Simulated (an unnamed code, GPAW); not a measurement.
# Polarising 1T-SbTeCl bilayer, AA with a field along the normal

The dipole of the cell at several fields, atoms fixed. What does the strongest field give, and what length does the slope stand for?

**Method.** GPAW 26.7.0, plane waves (400 eV), PAW setups, PBE, 9×9 mesh, a dipole layer in the vacuum; geometry relaxed without an applied field with the unnamed code. The cell's area is 14.87 Å², and e/ε0 = 180.95 V Å.

What came out, but for one run:

```
field (V/Å)  dipole (e Å)
       −0.2        0.0114
       −0.1        0.1001
      −0.05        0.1442
       0.05        0.2321
        0.1        0.2758
        0.2        0.3630
        0.3             ?
```

**Question.** What is the dipole at 0.3 V/Å?

Worked answer. A line through the 6 points has the slope α = 0.879 e Å per V/Å and the intercept p₀ = 0.1878 e Å (r.m.s. residual 4.1e−04). At 0.3 V/Å it gives p = 0.1878 + 0.879 × 0.3 = 0.4514 e Å; the run gives 0.4499 e Å, so the response stays linear to 0.6 % of the induced part. Dividing by ε0 and the area: α/(ε0 A) = 0.879 × 180.95 / 14.87 = 10.70 Å, against 9.63 Å between the outer nuclei.

**Limits.** This is the electronic response alone; ions that move would add to it in polar layers. No run was spin-polarised, so magnetic states weren't tested. Spin-orbit coupling is left out, which matters for the heavier atoms here.

Measured cost of this study's runs, whether or not they are used above (SbTeCl, 6 atoms), on shared hosts:

| program | run | level | k-mesh | cutoff | hardware | runs | wall time |
| --- | --- | --- | --- | --- | --- | --- | --- |
| unnamed code | cell relaxation | PBE+D3(BJ) | 9×9×1 | 420 eV | 4 threads of Intel Xeon Platinum 8375C at 2.90GHz (Ice Lake) | 1 | 33 s |

[Logs are printed without paths, hosts, clocks, repeated set-up lines and the standing remarks that a program may print on its own settings, such as how far it seeks lower states.]
